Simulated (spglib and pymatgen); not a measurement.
# CaBeAsO₅: a form to analyse

Consider the following.

```
CELL_PARAMETERS angstrom
      4.98400     0.00000     0.00000
      0.00000     7.93129     0.00000
     -0.00057     0.00000    10.20060
ATOMIC_POSITIONS crystal
  Ca 0.99590 0.38470 0.82790
  Ca 0.00410 0.61530 0.17210
  Ca 0.00410 0.88470 0.67210
  Ca 0.99590 0.11530 0.32790
  Be 0.55620 0.08410 0.83840
  Be 0.44380 0.91590 0.16160
  Be 0.44380 0.58410 0.66160
  Be 0.55620 0.41590 0.33840
  As 0.47450 0.22520 0.57970
  As 0.52550 0.77480 0.42030
  As 0.52550 0.72520 0.92030
  As 0.47450 0.27480 0.07970
  O  0.23660 0.08430 0.53330
  O  0.76340 0.91570 0.46670
  O  0.76340 0.58430 0.96670
  O  0.23660 0.41570 0.03330
  O  0.67150 0.21090 0.95120
  O  0.32850 0.78910 0.04880
  O  0.32850 0.71090 0.54880
  O  0.67150 0.28910 0.45120
  O  0.69340 0.15210 0.69950
  O  0.30660 0.84790 0.30050
  O  0.30660 0.65210 0.80050
  O  0.69340 0.34790 0.19950
  O  0.31220 0.39750 0.64610
  O  0.68780 0.60250 0.35390
  O  0.68780 0.89750 0.85390
  O  0.31220 0.10250 0.14610
  O  0.23730 0.09580 0.81180
  O  0.76270 0.90420 0.18820
  O  0.76270 0.59580 0.68820
  O  0.23730 0.40420 0.31180
```

Task: Determine the space group and list the independent atoms.

Result: Monoclinic, point group 2/m, Pearson symbol mP32; the primitive cell holds 32 atoms. Sites, in one of the equivalent choices of origin:

Space group P2₁/c (No. 14); a = 4.9840 Å, b = 7.9313 Å, c = 10.2006 Å, α = β = γ = 90.00°

| atom | site | symmetry | x | y | z |
|---|---|---|---|---|---|
| Ca | 4e | 1 | 0.0041 | 0.6153 | 0.1721 |
| Be | 4e | 1 | 0.5562 | 0.4159 | 0.3384 |
| As | 4e | 1 | 0.4745 | 0.2748 | 0.0797 |
| O | 4e | 1 | 0.2366 | 0.4157 | 0.0333 |
| O | 4e | 1 | 0.3285 | 0.7891 | 0.0488 |
| O | 4e | 1 | 0.6934 | 0.3479 | 0.1995 |
| O | 4e | 1 | 0.3122 | 0.1025 | 0.1461 |
| O | 4e | 1 | 0.2373 | 0.4042 | 0.3118 |

Structure: Materials Project mp-1196768, relaxed with DFT. (spglib and pymatgen; tolerance 0.01 Å.)
